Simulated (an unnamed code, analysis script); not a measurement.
## Collinear and non-collinear states of CrSBr: cost of one run

unnamed code; unnamed-code DFT on spinors from a typed pattern of moment directions; PBE+U, PAW default. The cell holds 12 atoms.

File input.yaml:

```yaml
crystal:
  lattice:
    - [-3.54045614, -4.75547185, 0.0]
    - [-3.54045614, 4.75547185, 0.0]
    - [0.0, 0.0, -8.39404235]
  atoms:
    - { symbol: Cr, position: [0.25, 0.25, 0.1212566], spin: 2.94, spin_axis: [0.0, 0.0, 1.0] }
    - { symbol: Cr, position: [0.75, 0.75, 0.1212566], spin: 2.94, spin_axis: [0.0, 0.0, -1.0] }
    - { symbol: Cr, position: [0.25, 0.75, 0.8787434], spin: 2.94, spin_axis: [0.0, 0.0, 1.0] }
[... 3 atom lines left out ...]
    - { symbol: S, position: [0.5, 0.5, 0.92950143] }
    - { symbol: S, position: [0.0, 0.0, 0.92950143] }
    - { symbol: Br, position: [0.5, 0.5, 0.33404214] }
    - { symbol: Br, position: [0.0, 0.0, 0.33404214] }
    - { symbol: Br, position: [0.0, 0.5, 0.66595786] }
    - { symbol: Br, position: [0.5, 0.0, 0.66595786] }
kpoints:
  mp_grid: { grid: [4, 4, 3] }
hamiltonian:
  xc: pbe
  hubbard: { sites: [{ species: Cr, l: d, u_eff: 3.5 }] }
scf:
  occupations: { method: fermi_dirac, width: 0.05 }
  max_iter: 120
  convergence: { dr2_threshold: 1.0e-08 }
  lower_state_search: "off"
basis:
  ecutwfc: 420.0
magnetization:
  noncollinear: true
```

Command:

```sh
$ dft run input.yaml --threads 2 --pin off --max-ram 4096MiB --backend cpu --events-out ev --progress --plain --runs-dir out
```

For reference, a run of the same kind (12 atoms, 21 k-points, 72 bands, 5,493 plane waves and two spins; 23 SCF cycles) took 63 s and 1.1 GiB on the same hardware.

Q: Estimate wall time and peak memory on 2 threads of Arm Neoverse V2, shared host.

A cutoff of 420 eV is a sphere of radius 10.5 Å⁻¹, so a cell of 283 Å³ holds about V·G³/6π² = 5,524 plane waves. Symmetry cuts the 4×4×3 mesh from 48 to 20 points. The run has 20 k-points, 132 bands, 5,493 plane waves and two-component spinors. Taking the work of a cycle as k-points × spins × bands × plane waves, that is 1.7 times the reference, or 1.8 min at the reference's 23 cycles. The run needed 17 SCF cycles, which makes it about 81 s. One copy of the wavefunctions takes 0.43 GiB at 16 bytes a coefficient, against 0.25 GiB in the reference; grids, projectors and work arrays come on top. Measured: about 2 min, with a peak of 2 GiB. The run took longer than the estimate, which leaves out the steps that grow as the square of the band count.

[Logs and program files are shortened in this print: banners, set-up blocks, solver, clock and traceback lines can be left out without a mark of their own.]

[Logs are printed without paths, hosts, clocks, repeated set-up lines and the standing remarks that a program may print on its own settings, such as how far it seeks lower states.]

[Hosts, paths, dates, database ids (printed as entryN), source tags and the programs' standing remarks are cut or masked in the printed files.]
